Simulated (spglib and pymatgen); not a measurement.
CsB$_{3}$H$_{8}$ in Ama2

Space group Ama2 (No. 40); a = 9.498 Å, b = 8.873 Å, c = 7.618 Å, α = β = γ = 90.00°

```
atom  site  symmetry       x       y       z
----  ----  --------  ------  ------  ------
Cs      4b       m..  0.7500  0.1746  0.0014
B       8c         1  0.1554  0.2239  0.9964
B       4b       m..  0.7500  0.1052  0.4999
H       8c         1  0.1124  0.1641  0.1297
H       8c         1  0.1125  0.1700  0.8599
H       4b       m..  0.7500  0.0298  0.3678
H       4b       m..  0.2500  0.4682  0.1347
H       8c         1  0.5994  0.1466  0.4996
```

### Question
Expand the sites to the full conventional cell.

### Answer
48 atoms, in fractional coordinates:

| atom | x | y | z |
|---|---|---|---|
| Cs | 0.2500 | 0.3254 | 0.5014 |
| Cs | 0.2500 | 0.8254 | 0.0014 |
| Cs | 0.7500 | 0.1746 | 0.0014 |
| Cs | 0.7500 | 0.6746 | 0.5014 |
| B | 0.1554 | 0.2239 | 0.9964 |
| B | 0.1554 | 0.7239 | 0.4964 |
| B | 0.3446 | 0.2239 | 0.9964 |
| B | 0.3446 | 0.7239 | 0.4964 |
| B | 0.6554 | 0.2761 | 0.4964 |
| B | 0.6554 | 0.7761 | 0.9964 |
| B | 0.8446 | 0.2761 | 0.4964 |
| B | 0.8446 | 0.7761 | 0.9964 |
| B | 0.2500 | 0.3948 | 0.0000 |
| B | 0.2500 | 0.8948 | 0.5000 |
| B | 0.7500 | 0.1052 | 0.5000 |
| B | 0.7500 | 0.6052 | 0.0000 |
| H | 0.1124 | 0.1641 | 0.1297 |
| H | 0.1124 | 0.6641 | 0.6297 |
| H | 0.3876 | 0.1641 | 0.1297 |
| H | 0.3876 | 0.6641 | 0.6297 |
| H | 0.6124 | 0.3359 | 0.6297 |
| H | 0.6124 | 0.8359 | 0.1297 |
| H | 0.8876 | 0.3359 | 0.6297 |
| H | 0.8876 | 0.8359 | 0.1297 |
| H | 0.1125 | 0.1700 | 0.8599 |
| H | 0.1125 | 0.6700 | 0.3599 |
| H | 0.3875 | 0.1700 | 0.8599 |
| H | 0.3875 | 0.6700 | 0.3599 |
| H | 0.6125 | 0.3300 | 0.3599 |
| H | 0.6125 | 0.8300 | 0.8599 |
| H | 0.8875 | 0.3300 | 0.3599 |
| H | 0.8875 | 0.8300 | 0.8599 |
| H | 0.2500 | 0.4702 | 0.8678 |
| H | 0.2500 | 0.9702 | 0.3678 |
| H | 0.7500 | 0.0298 | 0.3678 |
| H | 0.7500 | 0.5298 | 0.8678 |
| H | 0.2500 | 0.4682 | 0.1347 |
| H | 0.2500 | 0.9682 | 0.6347 |
| H | 0.7500 | 0.0318 | 0.6347 |
| H | 0.7500 | 0.5318 | 0.1347 |
| H | 0.0994 | 0.3534 | 0.9996 |
| H | 0.0994 | 0.8534 | 0.4996 |
| H | 0.4006 | 0.3534 | 0.9996 |
| H | 0.4006 | 0.8534 | 0.4996 |
| H | 0.5994 | 0.1466 | 0.4996 |
| H | 0.5994 | 0.6466 | 0.9996 |
| H | 0.9006 | 0.1466 | 0.4996 |
| H | 0.9006 | 0.6466 | 0.9996 |

The structure is the DFT-relaxed one (GGA, GGA+U or r2SCAN) of Materials Project entry mp-1191955. By spglib and pymatgen, symprec 0.01 Å.
